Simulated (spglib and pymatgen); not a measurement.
Simulated powder pattern, Co Kα, λ = 1.79026 Å (kinematic, ideal powder, no thermal factors, no anomalous dispersion; the 14 strongest lines at most, above 1 %, up to 2θ = 90°):

| 2θ (°) | I/Imax (%) |
|---|---|
| 22.24 | 13 |
| 23.74 | 42 |
| 27.17 | 14 |
| 29.71 | 34 |
| 34.44 | 100 |
| 35.08 | 35 |
| 36.97 | 25 |
| 37.43 | 17 |
| 42.97 | 19 |
| 43.40 | 17 |
| 47.97 | 19 |
| 50.42 | 25 |
| 50.51 | 25 |
| 67.98 | 14 |

**Question.** To which candidate does the pattern belong?
A) Sr2BIN2, P2₁/m (No. 11), a = 10.4205 Å, b = 4.2394 Å, c = 13.4121 Å, α = γ = 90.00°, β = 91.42°
B) Ca2BN2Cl, Pnma (No. 62), a = 11.7307 Å, b = 3.9204 Å, c = 9.0446 Å, α = β = γ = 90.00°
C) Sr2BN2Cl, Pnma (No. 62), a = 12.5395 Å, b = 4.2034 Å, c = 9.2810 Å, α = β = γ = 90.00°

**Answer.** C, Sr2BN2Cl, Pnma (No. 62), a = 12.5395 Å, b = 4.2034 Å, c = 9.2810 Å, α = β = γ = 90.00°

Other candidates: Ca2BN2Cl, DFT-relaxed, Materials Project mp-23632; Sr2BIN2, DFT-relaxed, Materials Project mp-569810.

Structure: Materials Project mp-23131, relaxed with DFT. Worked out with spglib and pymatgen to 0.01 Å.
